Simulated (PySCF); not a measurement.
Gas-phase reaction: GaBr3 + F2 ⇌ GaBr + 2 BrF

Method: PySCF energies plus ideal-gas RRHO corrections (1 bar). † marks an energy on the PBE0/def2-TZVP geometry and frequencies; other levels use their own. CCSD(T) freezes the core. 6-31G* has spherical d functions here. All species are closed-shell singlets. B3LYP is the form with VWN-RPA correlation. Br, Ga: all electrons, no relativistic terms. CCSD(T) isn't extrapolated to the basis-set limit.

B3LYP/6-31G* gives ΔH°(298 K) = 153 kJ.

Task: What do CCSD(T)/def2-SVP†, M06-2X/def2-TZVP†, HF/6-31G* give?

Result: CCSD(T)/def2-SVP†: 230 kJ; M06-2X/def2-TZVP†: 191 kJ; HF/6-31G*: 190 kJ. For scale, ΔH°(298 K) is 153 kJ at this level, 164 kJ at ωB97M-V/def2-TZVP†, and runs from 100 to 254 kJ over the 20 levels computed († marks an energy on the PBE0/def2-TZVP geometry).
